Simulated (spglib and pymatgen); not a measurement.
**Dy(PRu)2: one structure**

Space group I4/mmm (No. 139); a = 4.034 Å, b = 4.034 Å, c = 9.513 Å, α = 90.00°, β = 90.00°, γ = 90.00°

```csv
atom,site,symmetry,x,y,z
Dy,2a,4/mmm,0.0000,0.0000,0.0000
P,4e,4mm,0.0000,0.0000,0.3746
Ru,4d,-4m2,0.0000,0.5000,0.2500
```

Task: Compute the powder pattern for Cu Kα radiation (λ = 1.54184 Å).

Result: Simulated powder pattern, Cu Kα, λ = 1.54184 Å (kinematic, ideal powder, no thermal factors, no anomalous dispersion; the 30 strongest lines at most, above 1 %, up to 2θ = 90°):

| 2θ (°) | d (Å) | I/Imax (%) | hkl |
|---|---|---|---|
| 18.65 | 4.757 | 2.7 | (002) |
| 23.96 | 3.714 | 29 | (101) |
| 36.03 | 2.493 | 33 | (103) |
| 36.74 | 2.446 | 100 | (112) |
| 37.83 | 2.378 | 16 | (004) |
| 44.94 | 2.017 | 38 | (200) |
| 49.93 | 1.827 | 3.0 | (114) |
| 51.56 | 1.773 | 8.3 | (211) |
| 53.23 | 1.721 | 10 | (105) |
| 58.90 | 1.568 | 16 | (213) |
| 60.15 | 1.538 | 16 | (204) |
| 65.44 | 1.426 | 12 | (220) |
| 67.60 | 1.386 | 16 | (116) |
| 70.76 | 1.331 | 1.6 | (301) |
| 72.15 | 1.309 | 8.4 | (215) |
| 73.54 | 1.288 | 1.4 | (107) |
| 77.03 | 1.238 | 3.6 | (303) |
| 77.46 | 1.232 | 22 | (312) |
| 78.14 | 1.223 | 7.6 | (224) |
| 80.82 | 1.189 | 3.3 | (008) |
| 86.59 | 1.124 | 1.2 | (314) |
| 87.86 | 1.111 | 1.9 | (321) |
| 89.18 | 1.098 | 2.5 | (305) |

Coordinates from mp-569089 of the Materials Project (computed, not measured). (spglib and pymatgen; tolerance 0.01 Å.)
